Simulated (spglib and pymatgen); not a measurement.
The cell below is in an arbitrary setting: basis, origin, orientation and order of atoms are not standard.

```
CELL_PARAMETERS angstrom
     -8.82864    -2.32339    -1.68112
     -3.27690    -2.37173    -5.14159
     -9.13762    -5.22937     3.95771
ATOMIC_POSITIONS crystal
  Ba 0.78177 0.05266 0.96456
  Fe 0.70717 0.00646 0.69006
  Fe 0.65887 0.52346 0.72046
  Fe 0.64147 0.58186 0.20866
  Fe 0.11197 0.09886 0.23906
  O  0.28667 0.05266 0.96456
  O  0.28447 0.05266 0.46456
  O  0.36337 0.44566 0.94846
  O  0.72417 0.65966 0.98066
  O  0.63617 0.62686 0.54246
  O  0.79067 0.05266 0.46456
  O  0.36617 0.47846 0.38666
  Yb 0.52707 0.05266 0.46456
```

Problem. Reduce this cell to its standard setting and name the space group.

Solution. Monoclinic, point group 2, Pearson symbol mS26; the primitive cell holds 13 atoms. Sites, in one of the equivalent choices of origin:

Space group C2 (No. 5); a = 8.8131 Å, b = 9.2827 Å, c = 6.3511 Å, α = 90.00°, β = 133.46°, γ = 90.00°

```json
[
 {"atom": "Ba", "site": "2b", "symmetry": "2", "x": "0.5000", "y": "0.2490", "z": "0.5000"},
 {"atom": "Yb", "site": "2a", "symmetry": "2", "x": "0.0000", "y": "0.9943", "z": "0.0000"},
 {"atom": "Fe", "site": "4c", "symmetry": "1", "x": "0.2354", "y": "0.6174", "z": "0.2149"},
 {"atom": "Fe", "site": "4c", "symmetry": "1", "x": "0.0231", "y": "0.3768", "z": "0.2717"},
 {"atom": "O", "site": "4c", "symmetry": "1", "x": "0.2871", "y": "0.4684", "z": "0.4963"},
 {"atom": "O", "site": "4c", "symmetry": "1", "x": "0.3035", "y": "0.0110", "z": "0.0909"},
 {"atom": "O", "site": "2a", "symmetry": "2", "x": "0.0000", "y": "0.2579", "z": "0.0000"},
 {"atom": "O", "site": "2a", "symmetry": "2", "x": "0.0000", "y": "0.7517", "z": "0.0000"},
 {"atom": "O", "site": "2b", "symmetry": "2", "x": "0.5000", "y": "0.7539", "z": "0.5000"}
]
```

Structure: Materials Project mp-1104197, relaxed with DFT. Worked out with spglib and pymatgen to 0.01 Å.
